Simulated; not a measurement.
Input and output of a self-consistent single point for PbO (P4mm, 4 atoms in the cell) (unnamed code).

Computed with PBE (plane waves, PAW; the unnamed code).

```
CELL_PARAMETERS angstrom
      3.99194     0.00000     0.00000
      0.00000     3.99194     0.00000
      0.00000     0.00000     5.03506
ATOMIC_POSITIONS crystal
  Pb 0.50000 0.00000 0.77493
  Pb 0.00000 0.50000 0.23500
  O  0.50000 0.50000 0.00000
  O  0.00000 0.00000 0.00000
```

Reference input (self-consistent single point, DFT, PBE, plane waves, default PAW files): basis.ecutwfc = 30.9 Ry; kpoints.mp_grid.grid = 6 6 5; hamiltonian.xc = pbe; hamiltonian.pseudopotentials = {kind: paw} (the program's default PAW files); scf.occupations.method = fermi_dirac; scf.occupations.width = 0.0015 Ry. This run's input differs from it in these lines:

Input for the unnamed code:
```diff
@@ -11,3 +11,3 @@
 basis:
-  ecutwfc: 30.9 Ry
+  ecutwfc: 24.6 Ry
 kpoints:
```

Log, with long lists cut:

```
SCF iter   1: F=—  HF=-24946.730551 eV  |F-HF|=—  |Δ(HF+E_count)|=         —  Δρ=5.73e-3  dr2=6.76e-3  ethr=1.77e-3  ⟨swp⟩=6.2  Hψ=3247  notcnv=0
all-band conjugate gradients solve this SCF's bands
preconditioner: auto → Resta (q_TF=auto, 2.429 Å⁻¹)
SCF iter   2: F=—  HF=-24946.734031 eV  |F-HF|=—  |Δ(HF+E_count)|=   3.48e-3  Δρ=2.71e-3  dr2=2.67e-3  ethr=1.69e-5  ⟨swp⟩=2.2  Hψ=1692  notcnv=0
SCF iter   3: F=—  HF=-24946.734720 eV  |F-HF|=—  |Δ(HF+E_count)|=   6.89e-4  Δρ=1.44e-3  dr2=3.50e-4  ethr=6.67e-6  ⟨swp⟩=2.0  Hψ=1021  notcnv=0
SCF iter   4: F=—  HF=-24946.735022 eV  |F-HF|=—  |Δ(HF+E_count)|=   3.02e-4  Δρ=9.91e-5  dr2=5.89e-6  ethr=8.75e-7  ⟨swp⟩=2.0  Hψ=1323  notcnv=0
SCF iter   5: F=—  HF=-24946.735389 eV  |F-HF|=—  |Δ(HF+E_count)|=   3.67e-4  Δρ=3.02e-5  dr2=8.28e-7  ethr=1.47e-8  ⟨swp⟩=2.2  Hψ=1067  notcnv=0
SCF iter   6: F=-24946.735390 eV  HF=-24946.735390 eV  |F-HF|=8.33e-8  |Δ(HF+E_count)|=   8.87e-7  Δρ=7.05e-6  dr2=6.51e-8  ethr=2.50e-10  ⟨swp⟩=4.7  Hψ=3550  notcnv=0
SCF 1 converged in 6 iterations: F = -24946.735390 eV  dr2 = 6.51e-8
Free energy (F): -24946.735390 eV
Internal energy: -24946.735390 eV  (E = F + TS)
E sigma→0 (E₀):  -24946.735390 eV
Fermi energy:    9.113050 eV
--- Forces (eV/Å), atoms counted from 1 ---
  atom   1  Pb     0.00000000     0.00000000    -0.96504857
  atom   2  Pb    -0.00000000     0.00000000     0.53008355
  atom   3  O     -0.00000000     0.00000000     0.21744619
  atom   4  O      0.00000000     0.00000000     0.21744619
--- Stress (GPa, compression-positive) ---
        5.576813       0.000000       0.000000
        0.000000       5.576813       0.000000
        0.000000       0.000000       5.122147
  P = ⅓ Tr σ = 5.4253 GPa (54.253 kbar)
  The stress holds the Pulay correction. Without it, at fixed plane waves, as pw.x and ABINIT print it: P = 0.5208 GPa
```

The run converged in 6 iterations. Against the reference run the free energy goes up by 76.3 meV/atom, the pressure goes from 5.23 to 5.43 GPa, the largest force goes from 0.950 to 0.965 eV/Å and the gap on the mesh hardly changes (1.389 to 1.388 eV).

The starting cell has typed, rounded lattice constants, without a prior relaxation at this level. Its lattice was rescaled by up to half a per cent. One atom was moved a little off its site on purpose. Spin-orbit coupling is off. The unnamed code's pressure includes its estimate of the finite-basis (Pulay) stress. Without the estimate this run gives 0.52 GPa. The cutoff lies below the one recommended for these files.
